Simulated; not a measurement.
Input and output of a self-consistent single point for a (100) slab of BaHfO3 (cut from a parent of space group no. 221; 10 atoms in the cell).

Method of the run: PBE (plane waves, PAW).

The change in words: vacuum of 8 angstrom (first run: 14 Å); efield.axis: default → 3; efield.dipole_correction: default → true. Reference geometry:
```yaml
crystal:
  lattice:
    - [4.19085, 0.00000, 0.00000]
    - [0.00000, 4.19085, 0.00000]
    - [0.00000, 0.00000, 20.28632]
  atoms:
    - { symbol: Ba, position: [0.00000, 0.00000, 0.44836] }
    - { symbol: Hf, position: [0.50000, 0.50000, 0.34506] }
    - { symbol: O, position: [0.00000, 0.50000, 0.34506] }
    - { symbol: O, position: [0.50000, 0.50000, 0.44836] }
    - { symbol: O, position: [0.50000, 0.00000, 0.34506] }
    - { symbol: Ba, position: [0.00000, 0.00000, 0.65494] }
    - { symbol: Hf, position: [0.50000, 0.50000, 0.55165] }
    - { symbol: O, position: [0.00000, 0.50000, 0.55165] }
    - { symbol: O, position: [0.50000, 0.50000, 0.65494] }
    - { symbol: O, position: [0.50000, 0.00000, 0.55165] }
```

Reference input (self-consistent single point, DFT, PBE, plane waves, default PAW files): basis.ecutwfc = 420 eV; kpoints.mp_grid.grid = 5 5 1; hamiltonian.xc = pbe; hamiltonian.pseudopotentials = {kind: paw} (the program's default PAW files); scf.occupations.method = fermi_dirac; scf.occupations.width = 0.05 eV. This run's input differs from it in these lines:

Input for the program:
```diff
@@ -5,14 +5,14 @@
     - [0.000000, 4.190850, 0.000000]
-    - [0.000000, 0.000000, 20.286319]
+    - [0.000000, 0.000000, 14.286325]
   atoms:
-    - { symbol: Ba, position_ang: [0.000000, 0.000000, 9.095513] }
-    - { symbol: Hf, position_ang: [2.095425, 2.095425, 6.999997] }
-    - { symbol: O, position_ang: [0.000000, 2.095425, 6.999997] }
-    - { symbol: O, position_ang: [2.095425, 2.095425, 9.095513] }
-    - { symbol: O, position_ang: [2.095425, 0.000000, 6.999997] }
-    - { symbol: Ba, position_ang: [0.000000, 0.000000, 13.286322] }
-    - { symbol: Hf, position_ang: [2.095425, 2.095425, 11.190907] }
-    - { symbol: O, position_ang: [0.000000, 2.095425, 11.190907] }
-    - { symbol: O, position_ang: [2.095425, 2.095425, 13.286322] }
-    - { symbol: O, position_ang: [2.095425, 0.000000, 11.190907] }
+    - { symbol: Ba, position_ang: [0.000000, 0.000000, 6.095518] }
+    - { symbol: Hf, position_ang: [2.095425, 2.095425, 4.000000] }
+    - { symbol: O, position_ang: [0.000000, 2.095425, 4.000000] }
+    - { symbol: O, position_ang: [2.095425, 2.095425, 6.095518] }
+    - { symbol: O, position_ang: [2.095425, 0.000000, 4.000000] }
+    - { symbol: Ba, position_ang: [0.000000, 0.000000, 10.286325] }
+    - { symbol: Hf, position_ang: [2.095425, 2.095425, 8.190907] }
+    - { symbol: O, position_ang: [0.000000, 2.095425, 8.190907] }
+    - { symbol: O, position_ang: [2.095425, 2.095425, 10.286325] }
+    - { symbol: O, position_ang: [2.095425, 0.000000, 8.190907] }
 basis:
@@ -24,2 +24,5 @@
   pseudopotentials: { kind: paw }
+efield:
+  axis: 3
+  dipole_correction: true
 scf:
@@ -29,3 +32,2 @@
   eigenvalues: true
-  stress: true
```

The program printed (abridged):

```
SCF iter   1: F=—  HF=-46762.394145 eV  |F-HF|=—  |Δ(HF+E_count)|=         —  Δρ=1.91e-3  dr2=2.51e-2  ethr=1.77e-3  p=0.240 e·Å  D=1.73e-1 V/Å  ΔV_dip=-2.47 eV  dr2_dipole=4.14e-3  V_vac-E_F(+/−)=1.58/4.07 eV  ⟨swp⟩=7.7  Hψ=1699  notcnv=0  defer=3
all-band conjugate gradients solve this SCF's bands
efield: sawtooth ramp at fractional position 0.9500 (placed from the atoms, in the widest stretch of the axis that holds none …
   [... lines left out ...]
WARN: efield: at this solve's end the planar-averaged density reaches 1.75e-3 e/Å³ inside the ramp window [0.8800, 0.1200] (bound 1e-5 e/Å³) …
SCF 1 converged in 9 iterations: F = -46762.393288 eV  dr2 = 1.04e-8
Free energy (F): -46762.393288 eV
Internal energy: -46762.393288 eV  (E = F + TS)
E sigma→0 (E₀):  -46762.393288 eV
Fermi energy:    6.556975 eV
Dipole field:    D = 0.146552 V/Å  (p = 0.203215 e·Å, saw-weighted, corrected)
Work function:   Φ+ = withheld (plateau slope 1.4e-1 eV/Å)   Φ− = withheld (plateau slope 1.1e-1 eV/Å)
Levels:          The Fermi level and band energies are counted from a zero that moves with the ramp; work functions are not
Vacuum region:   at the solve's end the planar-averaged density reaches 1.75e-3 e/Å³ inside the ramp window [0.8800, 0.1200] (bound 1e-5 e/Å³)
--- Forces (eV/Å), atoms counted from 1 ---
  atom   1  Ba     0.00000000     0.00000000    -0.81622648
  atom   2  Hf     0.00000000     0.00000000     1.80649502
   [... lines left out ...]
  atom   4  O     -0.00000000     0.00000000    -1.30709010
  atom   5  O      0.00000000     0.00000000    -0.10700023
  atom   6  Ba    -0.00000000     0.00000000    -0.83785042
  atom   7  Hf    -0.00000000     0.00000000     1.01496994
  atom   8  O      0.00000000     0.00000000     0.10762331
  atom   9  O     -0.00000000     0.00000000     0.13541582
  atom  10  O     -0.00000000     0.00000000     0.10762331
```

The run converged in 9 iterations. Against the reference run the free energy goes up by 1.7 meV/atom, the largest force goes from 1.950 to 1.806 eV/Å and the gap on the mesh goes from 2.072 to 1.755 eV.

The starting cell has typed, rounded lattice constants, without a prior relaxation at this level. The slab is cut from that crystal, and its faces are unrelaxed. Its lattice was rescaled by up to half a per cent. Spin-orbit coupling is off. Spin polarisation is off, though cut faces can carry moments; a gap of a slab can lie between surface states. Forces in this geometry exceed 1 eV/Å.
